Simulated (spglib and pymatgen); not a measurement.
## SnS structure problem

```
CELL_PARAMETERS angstrom
      4.08663     0.00000     0.00000
      0.00064     4.08916     0.00000
      0.12548     1.53735    10.84713
ATOMIC_POSITIONS crystal
  Sn 0.25771 0.30376 0.36562
  Sn 0.74229 0.69624 0.63438
  S  0.24691 0.21235 0.60038
  S  0.75309 0.78765 0.39962
```

Task: Write the same structure as an XYZ file.

Result: 
```xyz
4
Lattice="4.0866 0.0000 0.0000 0.0006 4.0892 0.0000 0.1255 1.5373 10.8471" Properties=species:S:1:pos:R:3 pbc="T T T"
Sn     1.0992     1.8042     3.9659
Sn     3.1135     3.8223     6.8812
S      1.0845     1.7913     6.5124
S      3.1282     3.8352     4.3347
```

Coordinates from mp-727322 of the Materials Project (computed, not measured). (spglib and pymatgen; tolerance 0.01 Å.)
